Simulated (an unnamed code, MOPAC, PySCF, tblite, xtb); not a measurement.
System: H3, doublet: collinear H-H-H surface. Scanned: first H-H distance and second H-H distance.

- GFN2-xTB, 300 K electronic temperature (tblite)
- UHF/def2-SVP (PySCF)
- FCI/aug-cc-pVQZ = full CI/aug-cc-pVQZ, frozen core in the unnamed code
- UHF/aug-cc-pVQZ (unnamed code)
- MP2/aug-cc-pVQZ = MP2 on UHF/aug-cc-pVQZ, frozen core (unnamed code)
- CCSD/aug-cc-pVQZ = CCSD on UHF/aug-cc-pVQZ, frozen core (unnamed code)
- CCSD(T)/aug-cc-pVQZ = CCSD(T) on UHF/aug-cc-pVQZ, frozen core run with the unnamed code
- CASSCF(3,3)/aug-cc-pVQZ (unnamed code)
- MRCISD+Q/aug-cc-pVQZ = unnamed code with FIC MRCISD+Q on CASSCF(3,3)/aug-cc-pVQZ, frozen core
- NEVPT2/aug-cc-pVQZ = unnamed code with SC NEVPT2 on CASSCF(3,3)/aug-cc-pVQZ, frozen core
- NEVPT4(SD)/aug-cc-pVQZ = FIC NEVPT4(SD) on CASSCF(3,3)/aug-cc-pVQZ, frozen core in the unnamed code
- UKS-PBE0/aug-cc-pVQZ = unrestricted PBE0/aug-cc-pVQZ (unnamed code)
- UKS-BLYP/aug-cc-pVQZ = unrestricted BLYP/aug-cc-pVQZ in the unnamed code
- UKS-PBE/aug-cc-pVQZ = unrestricted PBE/aug-cc-pVQZ (unnamed code)
- PM3, unrestricted, heats of formation (MOPAC)
- PM6, unrestricted, heats of formation (MOPAC)
- GFN1-xTB (xtb)
- UKS-B3LYP/6-31G* = unrestricted B3LYP/6-31G*, spherical d (PySCF)
- UHF/6-31G* = unrestricted Hartree-Fock/6-31G*, spherical d (PySCF)
- UKS-B3LYP/6-311+G** = unrestricted B3LYP/6-311+G**, spherical d run with PySCF 2.14.0
- UKS-B3LYP/3-21G = unrestricted B3LYP/3-21G run with PySCF

Energies in kcal/mol at chosen points (x: first H-H distance (Å); y: second H-H distance (Å)), relative to x = 2.15, y = 0.75:

| method | (1.02, 2.15) | (0.94, 1.13) | (0.81, 0.94) | (1.60, 0.69) | (0.86, 0.63) | (0.63, 1.50) | (1.40, 0.75) |
|---|---|---|---|---|---|---|---|
| GFN2-xTB | 8.9 | -7.3 | 6.2 | 1.8 | 50.0 | 10.8 | -2.5 |
| UHF | 20.1 | 16.2 | 17.7 | 5.9 | 43.8 | 14.3 | 7.1 |
| FCI/aug-cc-pVQZ | 18.4 | 10.9 | 10.6 | 4.2 | 33.9 | 11.3 | 4.5 |
| UHF/aug-cc-pVQZ | 21.5 | 17.3 | 17.6 | 5.1 | 40.6 | 12.3 | 7.1 |
| MP2/aug-cc-pVQZ | 20.3 | 14.4 | 13.0 | 4.3 | 35.2 | 11.2 | 5.3 |
| CCSD/aug-cc-pVQZ | 18.5 | 11.2 | 10.9 | 4.2 | 34.2 | 11.3 | 4.6 |
| CCSD(T)/aug-cc-pVQZ | 18.4 | 10.9 | 10.6 | 4.2 | 33.9 | 11.3 | 4.5 |
| CASSCF(3,3)/aug-cc-pVQZ | 15.9 | 15.9 | 18.4 | 6.4 | 43.7 | 14.5 | 7.7 |
| MRCISD+Q/aug-cc-pVQZ | 18.5 | 11.0 | 10.6 | 4.2 | 33.9 | 11.3 | 4.6 |
| NEVPT2/aug-cc-pVQZ | 17.8 | 11.8 | 12.0 | 4.7 | 35.6 | 12.1 | 5.3 |
| NEVPT4(SD)/aug-cc-pVQZ | 18.4 | 11.2 | 10.8 | 4.3 | 34.1 | 11.4 | 4.7 |
| UKS-PBE0/aug-cc-pVQZ | 18.4 | 7.4 | 6.8 | 3.7 | 30.5 | 10.9 | 3.1 |
| UKS-BLYP/aug-cc-pVQZ | 17.4 | 4.6 | 4.4 | 3.2 | 28.4 | 10.2 | 1.9 |
| UKS-PBE/aug-cc-pVQZ | 16.9 | 5.3 | 5.3 | 3.7 | 29.6 | 11.1 | 2.5 |
| PM3 | 28.1 | 1.1 | -16.7 | -5.9 | -11.7 | -4.0 | -6.1 |
| PM6 | 26.6 | -2.0 | -13.2 | 1.2 | 12.4 | 10.2 | -5.2 |
| GFN1-xTB | 16.2 | 4.2 | 8.6 | 4.1 | 47.9 | 15.7 | 1.0 |
| UKS-B3LYP/6-31G* | 18.6 | 6.4 | 6.1 | 3.3 | 30.4 | 10.4 | 2.5 |
| UHF/6-31G* | 22.0 | 17.5 | 18.0 | 4.8 | 41.1 | 12.0 | 7.0 |
| UKS-B3LYP/6-311+G** | 18.4 | 6.1 | 5.7 | 3.3 | 29.6 | 10.4 | 2.4 |
| UKS-B3LYP/3-21G | 18.4 | 5.9 | 5.5 | 3.3 | 30.8 | 10.9 | 2.3 |
